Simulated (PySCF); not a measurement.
Ligands exchanged one at a time, Al SiH3-H. Gas-phase values, no solvent. Strings in code marks are SMILES.

Level of theory: PySCF with PBE-D3(BJ)/def2-TZVP. 

```csv
species,S1 oscillator strength,dipole moment (D),HOMO–LUMO gap (eV)
0 of 3 SiH3 replaced by H (`[SiH3][Al]([SiH3])[SiH3]`),0.000,0.08,…
1 of 3 SiH3 replaced by H (`[AlH]([SiH3])[SiH3]`),0.000,0.25,3.14
2 of 3 SiH3 replaced by H (`[AlH2][SiH3]`),0.005,0.23,3.67
3 of 3 SiH3 replaced by H (`[AlH3]`),–,0.00,…
```

Task: Some entries are withheld; supply them.

Result: 
- 0 of 3 SiH3 replaced by H (`[SiH3][Al]([SiH3])[SiH3]`), HOMO–LUMO gap (eV): 2.96
- 3 of 3 SiH3 replaced by H (`[AlH3]`), HOMO–LUMO gap (eV): 4.75
